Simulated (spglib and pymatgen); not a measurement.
PmSm₃ in I4/mmm

Space group I4/mmm (No. 139); a = b = 5.1436 Å, c = 10.2902 Å, α = β = γ = 90.00°

```
atom  site  symmetry       x       y       z
----  ----  --------  ------  ------  ------
Pm      2a     4/mmm  0.0000  0.0000  0.0000
Sm      4d      -4m2  0.0000  0.5000  0.2500
Sm      2b     4/mmm  0.0000  0.0000  0.5000
```

Problem. Do the factor-group analysis of the Γ-point phonons.

Solution. Point group 4/mmm, 4 atoms in the primitive cell, 12 modes. Γ = B1g + Eg + 3A2u + 3Eu. Acoustic: A2u + Eu. IR active: 2A2u + 2Eu. Raman active: B1g + Eg. Silent: none. (Labels as in phonopy's character tables, standard setting.)

Coordinates from mp-1186633 of the Materials Project (computed, not measured). By spglib and pymatgen, symprec 0.01 Å.
